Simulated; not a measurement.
# Random alloy of the polar orthorhombic (Pca2_1) HfO2-TiO2 line, x = 0.375 (96 atoms): geometry optimisation

Aim: bring random alloy of the polar orthorhombic (Pca2_1) HfO2-TiO2 line, x = 0.375 (96 atoms) to a nearby minimum of the energy and see what moves.

Main program and level: unnamed code; Kohn-Sham DFT, PBE, PAW (set soft_2), plane waves.

## (1) The structure

The cell holds 96 atoms: 20 Hf, 12 Ti and 64 O. Its edges and angles: a = 10.342 Å, b = 9.911 Å, c = 9.970 Å, α = 90.0°, β = 90.0°, γ = 90.0°. It derives from HfO2 (polar orthorhombic (Pca2_1) HfO2-TiO2) and TiO2, repeated 2×2×2. Polar orthorhombic (Pca2_1) HfO2-TiO2: 96 atoms, 12 of 32 Hf sites given to Ti at random, cell and internal coordinates interpolated linearly between the end members (Vegard's rule); not relaxed, displaced by a Gaussian of 0.02 Å. Lattice constants are starting values near those of PBE.

Limits known from the start: The host structure and its lattice constant were typed by rule, without a check against the phase diagram. No spin–orbit coupling is included, so levels derived from the heavy atoms are approximate.

## (2) Single point at the start

The forces at the start show how far the geometry lies from a minimum of this functional.

File input.yaml:

```yaml
crystal:
  lattice:
    - [10.34237, 0.0, 0.0]
    - [0.0, 9.91062, 0.0]
    - [0.0, 0.0, 9.9695]
  atoms:
    - { symbol: Hf, position: [0.01864, 0.13127, 0.12894] }
    - { symbol: Ti, position: [0.48243, 0.36925, 0.37538] }
    - { symbol: Ti, position: [0.26887, 0.36596, 0.13064] }
    - { symbol: Hf, position: [0.23402, 0.13545, 0.37587] }
    - { symbol: O, position: [0.17938, 0.03022, 0.05527] }
    - { symbol: O, position: [0.31787, 0.46865, 0.30124] }
    - { symbol: O, position: [0.43008, 0.47018, 0.05079] }
    - { symbol: O, position: [0.07221, 0.03282, 0.30401] }
    - { symbol: O, position: [0.36524, 0.23062, 0.00425] }
    - { symbol: O, position: [0.13469, 0.26746, 0.25556] }
    - { symbol: O, position: [0.11216, 0.2672, 0.00312] }
    - { symbol: O, position: [0.38487, 0.23065, 0.25447] }
    - { symbol: Hf, position: [0.01334, 0.13297, 0.63333] }
    - { symbol: Hf, position: [0.48593, 0.36711, 0.87822] }
    - { symbol: Ti, position: [0.26406, 0.37092, 0.6301] }
    - { symbol: Hf, position: [0.23327, 0.13289, 0.88421] }
    - { symbol: O, position: [0.18023, 0.03225, 0.5536] }
    - { symbol: O, position: [0.31932, 0.46669, 0.8023] }
    - { symbol: O, position: [0.4296, 0.47018, 0.55468] }
    - { symbol: O, position: [0.0718, 0.03158, 0.80478] }
    - { symbol: O, position: [0.36204, 0.23453, 0.50553] }
    - { symbol: O, position: [0.13592, 0.26899, 0.75435] }
    - { symbol: O, position: [0.11569, 0.27107, 0.50888] }
    - { symbol: O, position: [0.3838, 0.22909, 0.75349] }
    - { symbol: Ti, position: [0.01581, 0.63427, 0.13063] }
    - { symbol: Hf, position: [0.48059, 0.86688, 0.38166] }
    - { symbol: Ti, position: [0.26594, 0.86904, 0.12955] }
    - { symbol: Ti, position: [0.23411, 0.63288, 0.38082] }
    - { symbol: O, position: [0.18038, 0.53124, 0.05165] }
    - { symbol: O, position: [0.32073, 0.96925, 0.30527] }
    - { symbol: O, position: [0.43232, 0.96937, 0.05225] }
    - { symbol: O, position: [0.06876, 0.53185, 0.30316] }
    - { symbol: O, position: [0.36284, 0.73209, 0.00326] }
    - { symbol: O, position: [0.13785, 0.7671, 0.25696] }
    - { symbol: O, position: [0.11428, 0.7692, 0.0023] }
    - { symbol: O, position: [0.38683, 0.73349, 0.25259] }
    - { symbol: Hf, position: [0.01499, 0.63257, 0.62725] }
    - { symbol: Hf, position: [0.48511, 0.86921, 0.87828] }
    - { symbol: Ti, position: [0.26618, 0.86485, 0.62992] }
    - { symbol: Hf, position: [0.23138, 0.63476, 0.88082] }
    - { symbol: O, position: [0.17995, 0.52944, 0.55556] }
    - { symbol: O, position: [0.3238, 0.96525, 0.80548] }
    - { symbol: O, position: [0.43315, 0.96968, 0.55059] }
    - { symbol: O, position: [0.07167, 0.53063, 0.80179] }
    - { symbol: O, position: [0.36112, 0.73311, 0.50609] }
    - { symbol: O, position: [0.13529, 0.76905, 0.7522] }
    - { symbol: O, position: [0.11505, 0.76809, 0.50413] }
    - { symbol: O, position: [0.3863, 0.73375, 0.75601] }
    - { symbol: Hf, position: [0.51652, 0.13278, 0.13016] }
    - { symbol: Hf, position: [0.9857, 0.36797, 0.38137] }
    - { symbol: Ti, position: [0.7649, 0.36259, 0.13208] }
    - { symbol: Hf, position: [0.73873, 0.13339, 0.3798] }
    - { symbol: O, position: [0.67974, 0.03076, 0.05303] }
    - { symbol: O, position: [0.81783, 0.46796, 0.301] }
    - { symbol: O, position: [0.93048, 0.4684, 0.05399] }
    - { symbol: O, position: [0.56966, 0.03299, 0.30343] }
    - { symbol: O, position: [0.86774, 0.22817, 0.0032] }
    - { symbol: O, position: [0.63824, 0.2731, 0.254] }
    - { symbol: O, position: [0.61358, 0.26754, 0.00717] }
    - { symbol: O, position: [0.88594, 0.23337, 0.25386] }
    - { symbol: Ti, position: [0.51304, 0.13313, 0.63101] }
    - { symbol: Hf, position: [0.987, 0.36728, 0.87876] }
    - { symbol: Ti, position: [0.76659, 0.36799, 0.63056] }
    - { symbol: Ti, position: [0.73436, 0.13484, 0.88074] }
    - { symbol: O, position: [0.68368, 0.03324, 0.55432] }
    - { symbol: O, position: [0.81685, 0.47022, 0.80384] }
    - { symbol: O, position: [0.93157, 0.47111, 0.5522] }
    - { symbol: O, position: [0.57159, 0.02987, 0.80692] }
    - { symbol: O, position: [0.86092, 0.22845, 0.50119] }
    - { symbol: O, position: [0.63478, 0.26574, 0.75842] }
    - { symbol: O, position: [0.61287, 0.26529, 0.50674] }
    - { symbol: O, position: [0.88537, 0.2295, 0.75626] }
    - { symbol: Hf, position: [0.51671, 0.63162, 0.13282] }
    - { symbol: Hf, position: [0.98475, 0.87076, 0.38101] }
    - { symbol: Hf, position: [0.76851, 0.86772, 0.12755] }
    - { symbol: Hf, position: [0.73924, 0.6314, 0.3796] }
    - { symbol: O, position: [0.67865, 0.53059, 0.05349] }
    - { symbol: O, position: [0.82039, 0.97033, 0.3066] }
    [... 12 atom lines left out ...]
    - { symbol: O, position: [0.93162, 0.97211, 0.55452] }
    - { symbol: O, position: [0.57171, 0.52923, 0.80126] }
    - { symbol: O, position: [0.86071, 0.73449, 0.50399] }
    - { symbol: O, position: [0.63921, 0.76642, 0.75362] }
    - { symbol: O, position: [0.61368, 0.76986, 0.50462] }
    - { symbol: O, position: [0.88691, 0.73203, 0.75486] }
kpoints:
  mp_grid: { grid: [2, 2, 2] }
hamiltonian:
  xc: pbe
scf:
  occupations: { method: fermi_dirac, width: 0.025 }
output:
  forces: true
```

Command:

```
dft run input.yaml --threads 6 --pin off --max-ram 102400MiB --backend cuda --events-out ev --progress --plain --runs-dir out
```

Numbers of over 12 decimals in the logs are rounded to 6 here.

The program printed:

```text
Engine: dft, x86_64-unknown-linux-gnu
Pseudopotentials: kind: paw
Pseudopotential: Hf, paw, valence charge 26, recommended cutoff 420 eV (normal), Hf.paw
Pseudopotential: Ti, paw, valence charge 12, recommended cutoff 420 eV (normal), Ti.paw
Pseudopotential: O, paw, valence charge 6, recommended cutoff 420 eV (normal), O.paw
[... 5 lines on functional and potentials left out ...]
concurrent solve slots: 4 of 6 are kept, ahead of what memory takes: no pass of the eigensolver takes more rounds on 4
device memory: the entry about to start is reckoned to put 16.9 GiB on a device that reports 78.6 GiB free
GPU FFT provider: cuFFT
GPU libraries: cuBLAS 13.8.2, cuFFT 12.4.0, cuSOLVER 12.3.4
Crystal: 96 atoms, lattice volume = 1021.867 Å³
Basis set: ecut = 420 eV, 19919 PW (Γ), exchange–correlation on 144×144×144 points (8 copies of the dense FFT grid, shifted against one another)
Bands: 620, of which v1, the nominal top of the filled ones, is band 524 counted from 1 (523 counted from 0)
Symmetry: 1 space group operations
Space group: P1 (ITA 1), of the structure as read, at distance tolerance 1.0e-4 Å
k-points: 8
[... 7 lines on functional and potentials left out ...]
Initial density: superposition of atomic densities (neutral atoms: chi_scale 0, normalization atom), corrected by the library's trained network
Initial wavefunctions: pseudopotential atomic-orbital guess
GPU buffer pool allocated for 373248 grid points (all kernels)
GPU transforms: local potential and band sums: pruned to the plane-wave sphere, on 72×72×72
Functional: x = pbe(κ = 0.804, μ = 0.219515), c = pbe(β = 0.066725)
SCF iter   1: F=—  HF=-380885.855946 eV  |F-HF|=—  |Δ(HF+E_count)|=         —  Δρ=5.50e-3  dr2=3.44e-1  ethr=1.77e-3  ⟨swp⟩=5.0  Hψ=14921  notcnv=0  defer=367
preconditioner: auto → Resta (q_TF=auto, 2.740 Å⁻¹)  ε∞=6.0  [insulator: Δε(μ)=2.088 eV  Ē_g=16.339 eV  σ=0.025 eV  W_gap=1.00  n_scr=360 (ndim 8)  ℏωp=36.4 eV  f_vac=0.030  D(μ)=0.00/eV (n_scr^D=0)  ε∞_Penn≈6.0]
SCF iter   2: F=—  HF=-380885.816994 eV  |F-HF|=—  |Δ(HF+E_count)|=   3.90e-2  Δρ=2.91e-3  dr2=5.86e-2  ethr=3.28e-5  ⟨swp⟩=2.0  Hψ=8840  notcnv=0  defer=681
SCF iter   3: F=—  HF=-380885.821276 eV  |F-HF|=—  |Δ(HF+E_count)|=   4.28e-3  Δρ=1.47e-3  dr2=2.08e-2  ethr=5.59e-6  ⟨swp⟩=3.0  Hψ=8075  notcnv=0  defer=577
automatic band count: iteration 3 solves 607 bands in place of 620: the levels show a gap, and the empty bands left out lie too high to hold charge; the band table lists the bands solved (type scf.n_extra_bands for more)
SCF iter   4: F=—  HF=-380885.820054 eV  |F-HF|=—  |Δ(HF+E_count)|=   1.22e-3  Δρ=7.32e-4  dr2=7.07e-3  ethr=1.98e-6  ⟨swp⟩=3.2  Hψ=8354  notcnv=0  defer=577
SCF iter   5: F=—  HF=-380885.815008 eV  |F-HF|=—  |Δ(HF+E_count)|=   5.05e-3  Δρ=2.43e-4  dr2=6.07e-4  ethr=6.74e-7  ⟨swp⟩=2.0  Hψ=8308  notcnv=0  defer=577
SCF iter   6: F=—  HF=-380885.815110 eV  |F-HF|=—  |Δ(HF+E_count)|=   1.02e-4  Δρ=1.46e-4  dr2=2.09e-4  ethr=5.79e-8  ⟨swp⟩=2.0  Hψ=8167  notcnv=0  defer=577
SCF iter   7: F=—  HF=-380885.815109 eV  |F-HF|=—  |Δ(HF+E_count)|=   8.63e-7  Δρ=5.41e-5  dr2=3.14e-5  ethr=2.00e-8  ⟨swp⟩=2.0  Hψ=7327  notcnv=0  defer=577
SCF iter   8: F=—  HF=-380885.822860 eV  |F-HF|=—  |Δ(HF+E_count)|=   7.75e-3  Δρ=2.46e-5  dr2=6.75e-6  ethr=2.99e-9  ⟨swp⟩=2.0  Hψ=8880  notcnv=0  defer=577
SCF iter   9: F=—  HF=-380885.822862 eV  |F-HF|=—  |Δ(HF+E_count)|=   2.04e-6  Δρ=1.13e-5  dr2=1.27e-6  ethr=6.44e-10  ⟨swp⟩=2.0  Hψ=8431  notcnv=0  defer=577
SCF iter  10: F=—  HF=-380885.822863 eV  |F-HF|=—  |Δ(HF+E_count)|=   7.33e-7  Δρ=7.02e-6  dr2=5.43e-7  ethr=1.21e-10  ⟨swp⟩=2.0  Hψ=8431  notcnv=0  defer=577
SCF iter  11: F=-380885.822863 eV  HF=-380885.822863 eV  |F-HF|=2.68e-8  |Δ(HF+E_count)|=   1.80e-8  Δρ=2.67e-6  dr2=8.21e-8  ethr=9.54e-12  ⟨swp⟩=2.0  Hψ=17089  notcnv=0
SCF 1 converged in 11 iterations: F = -380885.822863 eV  dr2 = 8.21e-8
  greatest PAW one-centre occupation: 0.999 electrons in one spin orbital (limit 2), on the Ti atom at site 14 (counted from 0), in its partial waves of l = 0
SCF converged after 11 iterations
Free energy (F): -380885.822863 eV
Harris-Foulkes:  -380885.822863 eV  (|F-HF|=2.68e-8)
Internal energy: -380885.822863 eV  (E = F + TS)
E sigma→0 (E₀):  -380885.822863 eV
Fermi energy:    14.336997 eV
--- Per-component energies (eV) ---
  E_band       = -1676.365873
  E_kinetic    = 22944.183504
  E_local      = -144615.972140  (includes V_loc(G=0)·N_el)
  E_nonlocal   = -21740.244258
  E_hartree    = 65202.562475
  E_xc         = -11922.870321
  E_vxc        = -12854.632057  (∫ρ·V_xc dr)
  E_paw        = -161213.425454  (= ΣΔE_a)
  E_vpaw       = 24185.043234  (= ΣTr[D̂ρ^β])
  E_aug_tail   = 0.159897  (compensation charges beyond the density's cutoff)
  E_ewald      = -129540.216566
  E_smearing   = -0.000000  (= −TS)
  E_closure    = 0.000000  (closes the sum)
  Σ components = -380885.822863   (vs F -380885.822863, Δ=0.00e0)
--- Forces (eV/Å), atoms counted from 1 ---
  atom   1  Hf    -1.06177915     0.64616127    -0.08020317
  atom   2  Ti     0.08865071     0.19531058     0.94199454
  atom   3  Ti     0.12949596     1.00772929    -0.43823533
  atom   4  Hf     0.69513201     0.17741553     1.29107822
  atom   5  O      1.14516260    -1.63853442     1.05618412
  atom   6  O     -0.22164600     0.24861686     0.18685191
  atom   7  O     -1.25112525    -1.07563675     0.64825363
  atom   8  O     -0.44653547    -0.08634821    -0.01299683
  atom   9  O     -0.60786064     0.88907468     1.21035304
  atom  10  O      0.76602823     1.16691456    -1.22179076
  atom  11  O      1.11113433     0.11556661     0.89211783
  atom  12  O      0.00960069     1.51616461     0.33652719
  atom  13  Hf     0.73475783     0.53817498    -0.67357682
  atom  14  Hf    -0.26994430    -0.34754700    -0.50144000
[...]
atom  95  O     -0.11125269    -0.23978169     0.32321524
  atom  96  O      0.56652892     0.75891781     0.83833367
  max |Σ_I F_I| component: 3.28e-5 eV/Å
```

The job ended after 4.7 s (1 × NVIDIA H100 80GB HBM3 with 6 threads of AMD EPYC 7R13 (Zen 3), shared host; peak memory 1.4 GiB; 8.2 s of CPU time).

That memory is the host's; the program planned up to 16.9 GiB on the GPU.

Read from the output:

- free energy: -380885.8229 eV
- free energy per atom: -3967.5607 eV/atom
- SCF cycles: 11
- r.m.s. force component: 0.8052 eV/Å
- longest force: 2.786 eV/Å
- Fermi energy: 14.34 eV

The r.m.s. force component of 0.81 eV/Å sets the starting point.

Neighbours are counted within 2.82 Å (O-Hf), 2.64 Å (O-Ti).

Length of the force by element and coordination:

| element | coordination | atoms | mean length of the force (eV/Å) | spread | least | most |
| --- | --- | --- | --- | --- | --- | --- |
| Hf | all | 20 | 1.10 | 0.427 | 0.300 | 2.00 |
| O | all | 64 | 1.40 | 0.620 | 0.121 | 2.79 |
| O | 3 | 32 | 1.59 | 0.665 | 0.144 | 2.56 |
| O | 4 | 32 | 1.21 | 0.505 | 0.121 | 2.79 |
| Ti | all | 12 | 0.845 | 0.187 | 0.501 | 1.18 |

(Part 1 of 4 ends here.)

[Logs are printed without paths, hosts, clocks, repeated set-up lines and the standing remarks that a program may print on its own settings, such as how far it seeks lower states.]

[Hosts, paths, dates, database ids (printed as entryN), source tags and the programs' standing remarks are cut or masked in the printed files.]
